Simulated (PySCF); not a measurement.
Gas-phase reaction: 3 Al + C₃H₃ (propargyl) + 6 CH₄ = 3 Al(CH₃)₃

Computed with PySCF and rigid-rotor harmonic-oscillator thermochemistry at 1 bar. † marks an energy on the PBE0/def2-TZVP geometry and frequencies; other levels use their own. MP2 and CCSD(T) freeze the core. Open shells (unrestricted): Al (multiplicity 2), C₃H₃ (propargyl) (multiplicity 2); the rest are closed-shell singlets. Spin-orbit splitting is ignored; it lowers the true energy and changes the entropy of Al. MP2 isn't extrapolated to the basis-set limit. CCSD(T) isn't extrapolated to the basis-set limit. Warning, large T1 diagnostic: C₃H₃ (propargyl) (CCSD(T)/def2-SVP†). Warning, spin contamination: C₃H₃ (propargyl) (CCSD(T)/def2-SVP†, MP2/def2-TZVPP†).

| level | ΔH°(298 K), kJ |
|---|---|
| CCSD(T)/def2-SVP† | [?] |
| MP2/def2-TZVPP† | -1153 |
| PBE0/def2-QZVP† | -1080 |
| PBE0/def2-TZVP | -1073 |
| ωB97M-V/def2-TZVP† | [?] |

Task: Fill in the missing entries.

Result: 
- CCSD(T)/def2-SVP†, ΔH°(298 K), kJ: -970
- ωB97M-V/def2-TZVP†, ΔH°(298 K), kJ: -1119
